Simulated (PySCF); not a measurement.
Gas-phase reaction: c-Si₃H₆ + 3 O ⇌ (H₂SiO)₃

Energies from PySCF, thermal terms from the rigid-rotor harmonic-oscillator model, ideal gas at 1 bar. † marks an energy on the PBE0/def2-TZVP geometry and frequencies; other levels use their own. MP2 and CCSD(T) freeze the core. 6-31G* has spherical d functions here. Open shells (unrestricted): O (multiplicity 3); the rest are closed-shell singlets. Spin-orbit splitting is ignored; it lowers the true energy and changes the entropy of O. c-Si₃H₆, (H₂SiO)₃: computed as isolated molecules; such fragments, hydroxides, amides, oligomers or adducts are transient or little studied in the gas. MP2 isn't extrapolated to the basis-set limit. CCSD(T) isn't extrapolated to the basis-set limit.

```tsv
level	ΔH°(298 K), kJ
BLYP/def2-TZVP†	(withheld)
CCSD(T)/def2-SVP†	-1964
HF/6-31G*	-1503
HF/def2-TZVP†	(withheld)
M06-2X/def2-TZVP†	(withheld)
MP2/def2-SVP†	-2093
PBE0/def2-SVP†	-2019
PBE0/def2-TZVP	-2098
r2SCAN/def2-TZVP†	(withheld)
LDA/def2-TZVP†	-2480
ωB97X-V/def2-TZVP†	-2174
```

Question: Some entries are withheld; supply them.

Answer: 
- BLYP/def2-TZVP†, ΔH°(298 K), kJ: -2141
- HF/def2-TZVP†, ΔH°(298 K), kJ: -1618
- M06-2X/def2-TZVP†, ΔH°(298 K), kJ: -2240
- r2SCAN/def2-TZVP†, ΔH°(298 K), kJ: -2162
